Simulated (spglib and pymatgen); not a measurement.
```
CELL_PARAMETERS angstrom
     10.19371     0.00000     0.00000
      0.00000     1.87840     4.93922
      0.00000    -1.87840     4.93922
ATOMIC_POSITIONS crystal
  Mg 0.50000 0.94610 0.94610
  Ti 0.31900 0.61860 0.61860
  Ti 0.68100 0.61860 0.61860
  Ti 0.18460 0.88370 0.88370
  Ti 0.81540 0.88370 0.88370
  Fe 0.00000 0.55710 0.55710
  O  0.00000 0.95540 0.95540
  O  0.50000 0.53465 0.53465
  O  0.86020 0.70483 0.70483
  O  0.13980 0.70483 0.70483
  O  0.63590 0.79630 0.79630
  O  0.36410 0.79630 0.79630
  O  0.80780 0.43630 0.43630
  O  0.19220 0.43630 0.43630
  O  0.68660 0.06405 0.06405
  O  0.31340 0.06405 0.06405
```

Question: Give the reciprocal lattice vectors (with 2π) and the volume of the Brillouin zone.

Answer: rows in 1/Å:
```
 0.6164   0.0000   0.0000
 0.0000   1.6725   0.6361
 0.0000  -1.6725   0.6361
```

Zone volume 1.311 Å⁻³.

Question: How many irreducible k-points remain of a Γ-centred 3×6×6 mesh, with time reversal?

Answer: 26 of 108.

Structure: Materials Project mp-1221997, relaxed with DFT. By spglib and pymatgen, symprec 0.01 Å.
